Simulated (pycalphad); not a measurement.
# Effect of Zn content in Cu-Zn

All values are pycalphad results on the COST 507 light-alloy database (1999) (1 atm), not direct measurements. No gas phase is included, though pure Zn would boil below 1283 K. The data set is of 1999 and partly superseded. Amounts are mole fractions of atoms.

Task: One of these alloys has its liquidus at 1058 K, its solidus at 972 K, and holds CUZN_GAMMA 0.68, hcp 0.32 at 730 K. Which?
A) Cu-17.92Zn (at.%)
B) Cu-35.85Zn (at.%)
C) Cu-71.7Zn (at.%)

Result: C, Cu-71.7Zn (at.%). The others: Cu-17.92Zn (at.%), liquidus 1283, solidus 1262; Cu-35.85Zn (at.%), liquidus 1184, solidus 1174

Database names, with the compositions (at.%) that they take in these runs: CUZN_GAMMA: Zn 65-69 Cu 31-35. In Cu-Zn the hcp model also describes the ε phase near CuZn₄.
